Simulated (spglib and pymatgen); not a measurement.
AlInSb2: one structure

```cif
data_AlInSb2
_chemical_formula_sum 'Al1 In1 Sb2'
_space_group_name_H-M_alt 'P-4m2'
_space_group_IT_number 115
_space_group_name_Hall 'P -4 -2'
_cell_length_a 4.50617
_cell_length_b 4.50617
_cell_length_c 6.34882
_cell_angle_alpha 90.000
_cell_angle_beta 90.000
_cell_angle_gamma 90.000
loop_
_atom_site_label
_atom_site_type_symbol
_atom_site_symmetry_multiplicity
_atom_site_Wyckoff_symbol
_atom_site_fract_x
_atom_site_fract_y
_atom_site_fract_z
_atom_site_occupancy
Al1 Al 1 a 0.00000 0.00000 0.00000 1
In1 In 1 c 0.50000 0.50000 0.50000 1
Sb1 Sb 2 g 0.00000 0.50000 0.23337 1
```

Which lines does a powder of this crystal give with Mo Kα radiation (λ = 0.71073 Å)?

Simulated powder pattern, Mo Kα, λ = 0.71073 Å (kinematic, ideal powder, no thermal factors, no anomalous dispersion; the 30 strongest lines at most, above 1 %, up to 2θ = 45°):

| 2θ (°) | d (Å) | I/Imax (%) | hkl |
|---|---|---|---|
| 6.42 | 6.349 | 4.3 | (001) |
| 9.05 | 4.506 | 8.0 | (100) |
| 11.10 | 3.675 | 100 | (101) |
| 12.81 | 3.186 | 4.2 | (110) |
| 14.34 | 2.848 | 8.9 | (111) |
| 15.74 | 2.595 | 5.6 | (102) |
| 18.15 | 2.253 | 27 | (200) |
| 18.18 | 2.249 | 52 | (112) |
| 21.32 | 1.921 | 37 | (211) |
| 21.38 | 1.916 | 17 | (103) |
| 24.11 | 1.701 | 3.4 | (212) |
| 25.78 | 1.593 | 9.9 | (220) |
| 25.88 | 1.587 | 4.4 | (004) |
| 26.64 | 1.543 | 3.3 | (203) |
| 28.14 | 1.462 | 8.0 | (301) |
| 28.19 | 1.459 | 15 | (213) |
| 31.73 | 1.300 | 20 | (312) |
| 31.79 | 1.298 | 9.2 | (204) |
| 33.69 | 1.226 | 9.0 | (321) |
| 33.73 | 1.225 | 4.2 | (303) |
| 33.81 | 1.222 | 3.7 | (105) |
| 36.78 | 1.127 | 3.2 | (400) |
| 36.85 | 1.124 | 5.6 | (224) |
| 38.53 | 1.077 | 5.7 | (411) |
| 38.56 | 1.076 | 5.4 | (323) |
| 38.63 | 1.074 | 4.7 | (215) |
| 41.30 | 1.008 | 4.2 | (420) |
| 41.32 | 1.007 | 4.1 | (332) |
| 41.45 | 1.004 | 3.2 | (116) |
| 42.93 | 0.971 | 3.7 | (413) |

Coordinates from mp-1228890 of the Materials Project (computed, not measured). Analysis: spglib and pymatgen, 0.01 Å.
